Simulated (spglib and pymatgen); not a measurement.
The cell below is in an arbitrary setting: basis, origin, orientation and order of atoms are not standard.

```xyz
29
Lattice="10.4629 10.4629 10.4629 -5.2315 0.0000 -5.2315 -5.2315 5.2315 0.0000" Properties=species:S:1:pos:R:3 pbc="T T T"
B     -3.6624     7.9213     0.4526
B     -1.3294     7.9213     2.7856
B      1.5691     5.0228     2.7856
B      1.5691    13.1528     5.1186
B      6.8006    10.8197     8.0171
B      4.4675    13.1528     8.0171
Co     1.5691    11.3917     6.2561
Co    -1.9014    11.3917     2.7856
Co    -0.1919     6.1603     2.7856
Co     1.5691     7.9213     2.7856
Co     1.5691    14.9138     6.2561
Co     0.3378     3.9211     1.5543
Co    -2.4311     1.4585    -1.2146
Co    -2.4311     6.6900     1.5543
Co    -5.4234     7.9213    -0.6848
Co     1.5691     9.6823     4.5466
Co     3.3301    13.1528     6.2561
Co     3.3301     7.9213     4.5466
Co    -3.6624     6.1603    -0.6848
Co    -4.8937     1.4585    -3.6771
Co     3.3301    14.9138     8.0171
Co    -2.4311     9.1526     1.5543
Co    -2.4311     3.9211    -1.2146
Co     5.0395     7.9213     6.2561
Co     0.3378    11.9215     4.0169
Co    -0.1919     9.6823     2.7856
Co    -4.8937     3.9211    -1.2146
Ga     4.1848    10.5370     5.4013
Ga    -1.0467     5.3056     0.1699
```

Question: What is the symmetry of this crystal? Give space group, standard cell and sites.

Answer: Cubic, point group m-3m, Pearson symbol cF116; the primitive cell holds 29 atoms. Sites, in one of the equivalent choices of origin:

Space group Fm-3m (No. 225); a = b = c = 10.463 Å, α = β = γ = 90.00°

```csv
atom,site,symmetry,x,y,z
Ga,8c,-43m,0.2500,0.2500,0.2500
Co,4a,m-3m,0.0000,0.0000,0.0000
Co,32f,.3m,0.3823,0.3823,0.3823
Co,48h,m.m2,0.0000,0.1683,0.1683
B,24e,4m.m,0.0000,0.0000,0.2770
```

The structure is the DFT-relaxed one (GGA, GGA+U or r2SCAN) of Materials Project entry mp-1194289. By spglib and pymatgen, symprec 0.01 Å.
